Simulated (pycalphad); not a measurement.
All values are pycalphad results on the COST 507 light-alloy database (1999) (1 atm), not direct measurements. These are 1990s assessments: newer ones move some temperatures and phases. Diffusion is slow at the low end, where real alloys seldom reach equilibrium.

**Fe-0.85Al (at.%): equilibrium cooling sequence**

```tsv
T (°C)	phases above	phases below
1539.2	LIQUID	BCC_A2 + LIQUID
1539.0	BCC_A2 + LIQUID	BCC_A2
1359.5	BCC_A2	BCC_A2 + FCC_A1
1350.2	BCC_A2 + FCC_A1	FCC_A1
983.2	FCC_A1	BCC_A2 + FCC_A1
954.0	BCC_A2 + FCC_A1	BCC_A2
```

Changes were sought between steps of 75 K, so a narrower field can be missed.

FCC_A1 is fcc; BCC_A2 is bcc.
